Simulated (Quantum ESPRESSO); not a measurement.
## How far to go with the k-point mesh: NaF (I4mm, 2 atoms in the cell)

```
NaF
1.0
    1.64186    -1.64186     2.32194
    1.64186     1.64186     2.32194
   -1.64186    -1.64186     2.32194
Na F
1 1
Direct
  0.02153   0.98923   0.98923
  0.00000   0.50000   0.50000
```

Method: PBE, PseudoDojo standard norm-conserving (PBE) pseudopotentials (plane waves; Quantum ESPRESSO 7.5).

Base settings: ecutwfc = 90 Ry; occupations = smearing; smearing = fermi-dirac; degauss = 0.000734986 Ry; potentials = {Na: Na.upf, F: F.upf}; K_POINTS = automatic 8 8 8 0 0 0; conv_thr = 1e-10 Ry; mixing_beta = 0.4.

The second cell is the first with its lattice scaled by 0.98.

Only quantities that move along the ladder and can be compared are tabulated.

The count of work is k-points × plane waves × bands × iterations; it is no time. Core times come from one kind of shared machine, to one figure; runs under 30 s give none.

The starting cell has typed, rounded lattice constants, without a prior relaxation at this level. Its lattice was rescaled by up to half a per cent. One atom was moved a little off its site on purpose.

Steps (K_POINTS): automatic 2 2 2 0 0 0; automatic 3 3 3 0 0 0; automatic 4 4 4 0 0 0; automatic 5 5 5 0 0 0; automatic 6 6 6 0 0 0; automatic 7 7 7 0 0 0; automatic 8 8 8 0 0 0; automatic 9 9 9 0 0 0; automatic 10 10 10 0 0 0; automatic 11 11 11 0 0 0; automatic 13 13 13 0 0 0; automatic 16 16 16 0 0 0; automatic 17 17 17 0 0 0; automatic 21 21 21 0 0 0.

Question: What is the coarsest K_POINTS that holds the pressure within 0.2 GPa of the last step, with all finer ones?

Answer: automatic 3 3 3 0 0 0, at 0.0060 of the last step's count of work; the step before is off by 1.2 GPa.

Question: What is the coarsest K_POINTS that holds the energy of the compressed cell less the first within 2 meV/atom of the last step, with all finer ones?

Answer: automatic 3 3 3 0 0 0, at 0.0060 of the last step's count of work; the step before is off by 5.8 meV/atom.

```csv
K_POINTS,free energy less the last step's (meV/atom),energy of the compressed cell less the first (meV/atom),pressure (GPa),gap on the mesh (eV),count of work / last,core time / last (rough)
automatic 2 2 2 0 0 0,61.47,21.98,2.97,6.211,0.0037,–
automatic 3 3 3 0 0 0,2.79,16.51,1.85,6.299,0.0060,–
automatic 4 4 4 0 0 0,0.19,16.23,1.79,6.305,0.014,–
automatic 5 5 5 0 0 0,0.02,16.21,1.79,6.305,0.020,–
automatic 6 6 6 0 0 0,0.00,16.21,1.79,6.305,0.035,0.08
automatic 7 7 7 0 0 0,0.00,16.21,1.79,6.305,0.048,–
automatic 8 8 8 0 0 0,0.00,16.20,1.79,6.305,0.072,0.1
automatic 9 9 9 0 0 0,0.00,16.21,1.79,6.305,0.094,0.1
automatic 10 10 10 0 0 0,0.00,16.21,1.79,6.305,0.13,0.1
automatic 11 11 11 0 0 0,0.00,16.21,1.79,6.305,0.16,0.2
automatic 13 13 13 0 0 0,0.00,16.21,1.79,6.305,0.26,0.2
automatic 16 16 16 0 0 0,0.00,16.21,1.79,6.305,0.47,0.8
automatic 17 17 17 0 0 0,0.00,16.21,1.79,6.305,0.55,0.6
automatic 21 21 21 0 0 0,0.00,16.21,1.79,6.305,1.0,1
```

The energy difference between the two cells stays within 1 meV/atom of the last step's from automatic 3 3 3 0 0 0 on, the total only from automatic 4 4 4 0 0 0 on: much of the error is common to both cells and cancels.
